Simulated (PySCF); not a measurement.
Gas-phase reaction: InBr + InH + F2 → 2 InF + HBr

Method: PySCF energies plus ideal-gas RRHO corrections (1 bar). † marks an energy on the PBE0/def2-TZVP geometry and frequencies. MP2 and CCSD(T) freeze the core. All species are closed-shell singlets. B3LYP is the form with VWN-RPA correlation. In: scalar-relativistic def2 core potential, no spin-orbit coupling. Br: all electrons, no relativistic terms. InH: computed as isolated molecules; such fragments, hydroxides, amides, oligomers or adducts are transient or little studied in the gas. MP2 isn't extrapolated to the basis-set limit; its ΔH°(298 K) is -631.4 kJ in def2-SVP and -659.9 kJ in def2-TZVPP. CCSD(T) isn't extrapolated to the basis-set limit; its ΔH°(298 K) is -596.0 kJ in def2-SVP and -622.2 kJ in def2-TZVPP. The harmonic model lacks anharmonicity and excited electronic states, which grow with temperature; levels with a mode under 35 cm⁻¹ are left out.

```json
[
 {"level": "B3LYP/def2-TZVP†", "ΔE electronic, kJ": "-631", "ΔH°(298 K), kJ": "-626", "ΔS°(298 K), J/K": "2", "ΔG°(600 K), kJ": "-627"},
 {"level": "CCSD(T)/def2-SVP†", "ΔE electronic, kJ": "-601", "ΔH°(298 K), kJ": "-596", "ΔS°(298 K), J/K": "2", "ΔG°(600 K), kJ": "-597"},
 {"level": "MP2/def2-TZVPP†", "ΔE electronic, kJ": "-665", "ΔH°(298 K), kJ": "-660", "ΔS°(298 K), J/K": "2", "ΔG°(600 K), kJ": "-661"},
 {"level": "PBE/def2-TZVP†", "ΔE electronic, kJ": "-613", "ΔH°(298 K), kJ": "-608", "ΔS°(298 K), J/K": "2", "ΔG°(600 K), kJ": "-609"},
 {"level": "PBE0/def2-QZVP†", "ΔE electronic, kJ": "-632", "ΔH°(298 K), kJ": "-626", "ΔS°(298 K), J/K": "2", "ΔG°(600 K), kJ": "-628"},
 {"level": "PBE0/def2-SVP†", "ΔE electronic, kJ": "-595", "ΔH°(298 K), kJ": "-589", "ΔS°(298 K), J/K": "2", "ΔG°(600 K), kJ": "-591"},
 {"level": "r2SCAN/def2-TZVP†", "ΔE electronic, kJ": "-631", "ΔH°(298 K), kJ": "-626", "ΔS°(298 K), J/K": "2", "ΔG°(600 K), kJ": "-627"},
 {"level": "LDA/def2-TZVP†", "ΔE electronic, kJ": "-628", "ΔH°(298 K), kJ": "-623", "ΔS°(298 K), J/K": "2", "ΔG°(600 K), kJ": "-624"},
 {"level": "ωB97M-V/def2-TZVP†", "ΔE electronic, kJ": "-630", "ΔH°(298 K), kJ": "-624", "ΔS°(298 K), J/K": "2", "ΔG°(600 K), kJ": "-626"}
]
```
ΔH° is lowest at MP2/def2-TZVPP† and highest at PBE0/def2-SVP†. No reference value is set beside these.
